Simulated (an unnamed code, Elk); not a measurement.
# TlRhS2: X-ray structure factors from the self-consistent density

The structure of TlRhS2 used here is made up (a known structure type with other elements) and was relaxed beforehand with PBE. The aim is the Fourier transform of its all-electron density, F(hkl), set beside the sum over free spherical atoms that refinements use.

Main program and level: Elk 11.2.3 (patched build); DFT, PBE, all-electron APW+lo, Dirac cores, scalar-relativistic bands, static density, no spin.

The structure was built from a prototype and need not be the compound's stable phase.

## (1) The starting structure

It takes space group P3m1 (No. 156, trigonal). The conventional cell has a = 3.774 Å, b = 3.774 Å, c = 7.784 Å, α = 90.00°, β = 90.00°, γ = 120.00°. Nearest to Tl lie 3 S at 2.79 Å. Nearest to Rh lie 4 S at 2.23 to 2.29 Å. Nearest to S lie 3 Rh at 2.29 Å. Nearest to S lie 1 Rh at 2.23 Å and 3 Tl at 2.79 Å. Farther neighbours and most contacts between anions are not listed.

## (2) Ground state and structure factors

An all-electron density is needed, since X-rays see the cores too. Task 0 finds the density and task 195 Fourier-transforms it; tshift is off so that phases refer to the origin typed.

Contents of elk.in:

```
tasks
  0
  195

xctype
  20

spinpol
  .false.

rgkmax
  7.0

gmaxvr
  14.0

lmaxo
  7

lmaxapw
  8

swidth
  0.002

tshift
  .false.

ramdisk
  .false.

hmaxvr
  5.5

maxscl
  120

epspot
  1e-06

sppath
  './'

avec
  7.13138281235 0.00000000000 0.00000000000
  -3.56569140618 6.17595867961 -0.00000000000
  0.00000000000 0.00000000000 14.71039776676

atoms
  3
  'Tl.in'
  1
  -0.0000000000 -0.0000000000 0.8276851529   0.000000 0.000000 0.000000
  'Rh.in'
  1
  0.3333333333 0.6666666667 0.3388060447   0.000000 0.000000 0.000000
  'S.in'
  2
  0.6666666667 0.3333333333 0.4286220067   0.000000 0.000000 0.000000
  0.3333333333 0.6666666667 1.0522867957   0.000000 0.000000 0.000000

ngridk
  7 7 3
```

Run with:

```
OMP_NUM_THREADS=4 elk
```

Numbers of over 12 decimals in the logs are rounded to 6 here.

Output:

```text
┌─────────────────────────┐
│ Elk code version 11.2.3 │
└─────────────────────────┘

All units are atomic (Hartree, Bohr, etc.)

┌─────────────────────────────────────────────────┐
│ Ground-state run starting from atomic densities │
└─────────────────────────────────────────────────┘

Lattice vectors :
   7.131382812       0.000000000       0.000000000
  -3.565691406       6.175958680      -0.000000000
   0.000000000       0.000000000       14.71039777

Reciprocal lattice vectors :
  0.8810612854      0.5086809703      -0.000000000
   0.000000000       1.017361941       0.000000000
  -0.000000000       0.000000000      0.4271254528

Unit cell volume      :    647.8918961
Brillouin zone volume :   0.3828574102

Muffin-tin inner radius fraction :   0.1000000000E-01

Nuclei treated as point charges

Species : 1 (Tl)
 parameters loaded from : Tl.in
 name : thallium
 nuclear charge    :   -81.00000000
 electronic charge :    81.00000000
 atomic mass :    372567.9643
 muffin-tin radius :    2.800000000
 number of radial points in muffin-tin :   1393
 inner part over the whole radius :   0.9893942913E-02
 number on inner part of muffin-tin    :   1000
 approximate nuclear radius :   0.1043008296E-03
 number of mesh points to nuclear radius :    525
 atomic positions (lattice), magnetic fields (Cartesian) :
  1 :   0.00000000  0.00000000  0.82768515    0.00000000  0.00000000  0.00000000

Species : 2 (Rh)
 parameters loaded from : Rh.in
 name : rhodium
 nuclear charge    :   -45.00000000
 electronic charge :    45.00000000
 atomic mass :    187585.2511
 muffin-tin radius :    2.255939899
 number of radial points in muffin-tin :   1193
 inner part over the whole radius :   0.9942604301E-02
 number on inner part of muffin-tin    :    846
 approximate nuclear radius :   0.8524867730E-04
 number of mesh points to nuclear radius :    427
 atomic positions (lattice), magnetic fields (Cartesian) :
  1 :   0.33333333  0.66666667  0.33880604    0.00000000  0.00000000  0.00000000

Species : 3 (S)
 parameters loaded from : S.in
 name : sulphur
 nuclear charge    :   -16.00000000
 electronic charge :    16.00000000
 atomic mass :    58450.91931
 muffin-tin radius :    1.908872222
 number of radial points in muffin-tin :    793
 inner part over the whole radius :   0.9935797061E-02
 number on inner part of muffin-tin    :    552
 approximate nuclear radius :   0.6195814986E-04
 number of mesh points to nuclear radius :    253
 atomic positions (lattice), magnetic fields (Cartesian) :
  1 :   0.66666667  0.33333333  0.42862201    0.00000000  0.00000000  0.00000000
  2 :   0.33333333  0.66666667  0.05228680    0.00000000  0.00000000  0.00000000

Total number of atoms per unit cell :    4
Total muffin-tin volume :    198.3146978
 ratio of muffin-tin to unit cell volume :   0.3060922648

Spin treatment :
 spin-unpolarised

Number of Bravais lattice symmetries :   24
Number of crystal symmetries         :    6
Crystal has no inversion symmetry
Complex Hermitian eigensolver will be used

k-point grid :      7     7     3
k-point offset :    0.000000000       0.000000000       0.000000000
k-point set is reduced with full crystal symmetry group
Total number of k-points :       36

Muffin-tin radius times maximum |G+k| :    7.000000000
 using average radius
Maximum |G+k| for APW functions       :    3.155397343
Maximum (1/2)|G+k|²                   :    4.978266197
Maximum |G| for potential and density :    14.00000000
Constant for pseudocharge density :   10
 order of it for each species :   17  17  17
 order of it for pair densities of each species (exact exchange by exxq0 0: 18) :   15  10   5
Radial integration step length :    1

G-vector grid sizes :     32    32    70
Number of G-vectors :    29957

Maximum angular momentum used for
 APW functions            :    8
 outer part of muffin-tin :    7
 inner part of muffin-tin :    2

Total nuclear charge    :   -158.0000000
Total core charge       :    110.0000000
Total valence charge    :    48.00000000
[...]
correlation                 :     -8.618329
 electron entropic           :    -0.10149329178270E-02
 total energy                :     -25873.370687420

Density of states at Fermi energy :    83.06191615
 (states/Hartree/unit cell)

Estimated indirect band gap :   0.6012379681E-03
 from k-point 3 to k-point 23
Estimated direct band gap   :   0.1347977962E-01
 at k-point 17

Charges :
 core                        :    110.0000000
 valence                     :    48.00000000
 interstitial                :    8.584906191
 muffin-tins (core leakage)
  species : 1 (Tl)
   atom 1                    :    79.39876725     (  0.3801814594E-04)
  species : 2 (Rh)
   atom 1                    :    42.41976648     ( -0.2409542788E-07)
  species : 3 (S)
[...]
total in muffin-tins        :    149.4150938
 total calculated charge     :    157.9985959
 total charge                :    158.0000000
 error                       :   0.1404064112E-02

RMS change in Kohn-Sham potential (target) :   0.3462411865     (  0.1000000000E-05)
Absolute change in total energy (target)   :   0.1884561049     (  0.1000000000E-03)

[... loops 3 to 17 left out ...]

┌──────────────────┐
│ Loop number : 18 │
└──────────────────┘

Energies :
 Fermi                       :     0.173183
 sum of occupied eigenvalues :     -15838.956199299
 electron kinetic            :      29304.607261373
 core electron kinetic       :      28897.171908179
 Coulomb                     :     -54604.668400424
 Coulomb potential           :     -44396.145731075
 nuclear-nuclear             :     -1988.1645544817
 electron-nuclear            :     -60868.328825620
 Hartree                     :      8251.8249796784
 Madelung                    :     -32406.595534886
 xc potential                :     -747.41772959680
 exchange                    :     -563.54965282905
 correlation                 :     -8.627726
 electron entropic           :    -0.89901907001096E-03
 total energy                :     -25872.239416660

Density of states at Fermi energy :    71.66989321
 (states/Hartree/unit cell)

Estimated indirect band gap :   0.9426458419E-03
 from k-point 3 to k-point 21
Estimated direct band gap   :   0.1293569699E-01
 at k-point 12

Charges :
 core                        :    110.0000000
 valence                     :    48.00000000
 interstitial                :    8.290497856
 muffin-tins (core leakage)
  species : 1 (Tl)
[...]
species : 2 (Rh)
[...]
species : 3 (S)
[...]
total in muffin-tins        :    149.7095021
 total calculated charge     :    157.9986245
 total charge                :    158.0000000
 error                       :   0.1375458476E-02

RMS change in Kohn-Sham potential (target) :   0.2295753540E-06 (  0.1000000000E-05)
Absolute change in total energy (target)   :   0.6065046182E-04 (  0.1000000000E-03)

Convergence targets achieved

┌──────────────────┐
│ Loop number : 19 │
└──────────────────┘

Energies :
 Fermi                       :     0.173183
 sum of occupied eigenvalues :     -15838.956184929
 electron kinetic            :      29304.607261010
 core electron kinetic       :      28897.171906622
 Coulomb                     :     -54604.668400507
 Coulomb potential           :     -44396.145731185
 nuclear-nuclear             :     -1988.1645544817
 electron-nuclear            :     -60868.328824346
 Hartree                     :      8251.8249783212
 Madelung                    :     -32406.595534914
 xc potential                :     -747.41771475385
 exchange                    :     -563.54965288379
 correlation                 :     -8.627726
 electron entropic           :    -0.89901887788902E-03
 total energy                :     -25872.239417174

Density of states at Fermi energy :    71.66986917
 (states/Hartree/unit cell)

Estimated indirect band gap :   0.9426444002E-03
 from k-point 6 to k-point 21
Estimated direct band gap   :   0.1293569914E-01
 at k-point 12

Charges :
 core                        :    110.0000000
 valence                     :    48.00000000
 interstitial                :    8.290497636
 muffin-tins (core leakage)
  species : 1 (Tl)
[...]
species : 2 (Rh)
   atom 1                    :    43.04905125     ( -0.3380856484E-07)
  species : 3 (S)
   atom 1                    :    13.55225906     (  0.4802927161E-03)
   atom 2                    :    13.55838546     (  0.4840765241E-03)
 total in muffin-tins        :    149.7095024
 total calculated charge     :    157.9986245
 total charge                :    158.0000000
 error                       :   0.1375458491E-02

┌──────────────────────────────┐
│ Self-consistent loop stopped │
└──────────────────────────────┘

Warning : core states of species 3 leak from the muffin-tin :   0.4840765241E-03

Wrote STATE.OUT
```

Elapsed: 39 s, on 4 threads of Arm Neoverse V2, shared host; peak memory 0.18 GiB.

SFACRHO.OUT:

```text

h k l indices transformed by vhmat matrix:
   1.000000000       0.000000000       0.000000000    
   0.000000000       1.000000000       0.000000000    
   0.000000000       0.000000000       1.000000000    

      h      k      l  multipl.   |H|            Re(F)            Im(F)           |F|

      0      0      0      1   0.0000000       158.00000     -0.10909601E-15   158.00000    
      0      0      1      1  0.42712545       14.753482      -21.316747       25.924292    
      0      0     -1      1  0.42712545       14.753482       21.316747       25.924292    
      0      0      2      1  0.85425091      -40.434208      -100.06279       107.92353    
      0      0     -2      1  0.85425091      -40.434208       100.06279       107.92353    
      1     -1      0      3   1.0173619       40.650813      -33.572011       52.721614    
     -1      1      0      3   1.0173619       40.650813       33.572011       52.721614    
     -1      1     -1      3   1.1033864       70.007367       86.058409       110.93728    
     -1      1      1      3   1.1033864       16.584241      -81.830903       83.494513    
      0      1     -1      3   1.1033864       16.584241       81.830903       83.494513    
     -1      0      1      3   1.1033864       70.007367      -86.058409       110.93728    
      0      0      3      1   1.2813764      -28.988943       31.787807       43.021197    
      0      0     -3      1   1.2813764      -28.988943      -31.787807       43.021197    
      1      0     -2      3   1.3284464      -53.098636       27.852157       59.960052    
     -1      0     -2      3   1.3284464      -24.094810       51.899487       57.219896    
      1     -1      2      3   1.3284464      -53.098636      -27.852157       59.960052    
     -1      1      2      3   1.3284464      -24.094810      -51.899487       57.219896    
      0      1      3      3   1.6361390      -81.175750      -39.244176       90.164337
```

Elk indexes on the primitive cell of elk.in and gives |H| = 4π sin θ/λ in inverse bohr. Below, one row stands for each form hkl of the conventional cell (m members, Friedel mates merged), F is for one primitive cell and the density is static (no thermal factor). Free-atom factors are Waasmaier and Kirfel's, and R is Σm||F|−|F'||/Σm|F|.

```csv
hkl,m,sin θ/λ (Å⁻¹),"abs F, DFT",neutral atoms,diff.,abs of complex diff.
001,2,0.064,25.924,25.997,-0.073,0.119
002,2,0.129,107.924,108.198,-0.274,0.324
100,6,0.153,52.722,52.848,-0.126,0.128
011,6,0.166,110.937,110.908,+0.029,0.286
101,6,0.166,83.495,83.757,-0.262,0.269
003,2,0.193,43.021,42.881,+0.140,0.203
012,6,0.200,59.960,59.996,-0.036,0.133
102,6,0.200,57.220,57.191,+0.029,0.285
013,6,0.246,90.164,90.341,-0.176,0.208
103,6,0.246,90.410,90.546,-0.135,0.144
004,2,0.257,95.830,96.089,-0.259,0.260
110,6,0.265,115.092,115.359,-0.267,0.267
111,12,0.273,25.059,24.964,+0.095,0.095
112,12,0.294,87.378,87.533,-0.155,0.193
104,6,0.299,58.973,59.064,-0.092,0.131
014,6,0.299,61.483,61.544,-0.061,0.121
200,6,0.306,44.963,44.901,+0.062,0.193
201,6,0.313,89.793,89.982,-0.189,0.189
021,6,0.313,70.122,70.296,-0.173,0.213
005,2,0.321,46.753,46.680,+0.073,0.215
113,12,0.328,36.403,36.426,-0.023,0.105
202,6,0.332,51.252,51.311,-0.059,0.062
```

## (3) The highest occupied states alone

An energy window below the Fermi level keeps the highest occupied states, to see at which angles they scatter; shallow core shells can lie inside it and anion s states outside. No new self-consistency is needed.

elk.in: that of step 2 with these lines changed.

```diff
@@ -1,3 +1,2 @@
 tasks
-  0
   195
@@ -40,2 +39,5 @@
 
+wsfac
+  -0.267810 0.473180
+
 sppath
```

Run with:

```
OMP_NUM_THREADS=4 elk
```

Output:

```text
┌─────────────────────────────────┐
│ Elk code version 11.2.3 started │
└─────────────────────────────────┘

Info(readinput): the functional depends on the density's gradient
 muffin-tin radial points multiplied by    2.00000
 (not where nrmtscf is given)

┌────────────────────┐
│ Current task : 195 │
└────────────────────┘
Info(checkmt): changed muffin-tin radius of species 2 (Rh) from   2.6000 to   2.2559
Info(checkmt): changed muffin-tin radius of species 3 (S) from   2.2000 to   1.9089

Info(sfacrho): density structure factors written to SFACRHO.OUT

 Energy window :  -0.2678100000      0.4731800000

┌──────────────────┐
│ Elk code stopped │
└──────────────────┘
```

Elapsed: 11 s, on 4 threads; peak memory 0.16 GiB; 14 s of CPU time.

States within 12 eV below the Fermi level hold 30.00 electrons; any levels below the window count with the cores. Their amplitudes can exceed the total, where window and core parts have opposite phase:

```csv
hkl,sin θ/λ (Å⁻¹),"abs F, window","abs F, all"
001,0.064,1.593,25.924
002,0.129,12.501,107.924
100,0.153,5.128,52.722
011,0.166,11.658,110.937
101,0.166,7.644,83.495
003,0.193,3.647,43.021
012,0.200,4.665,59.960
102,0.200,4.201,57.220
013,0.246,5.093,90.164
103,0.246,5.431,90.410
```

[end of part 1 of 2]

[Logs are printed without paths, hosts, clocks, repeated set-up lines and the standing remarks that a program may print on its own settings, such as how far it seeks lower states.]

[Hosts, paths, dates, database ids (printed as entryN), source tags and the programs' standing remarks are cut or masked in the printed files.]
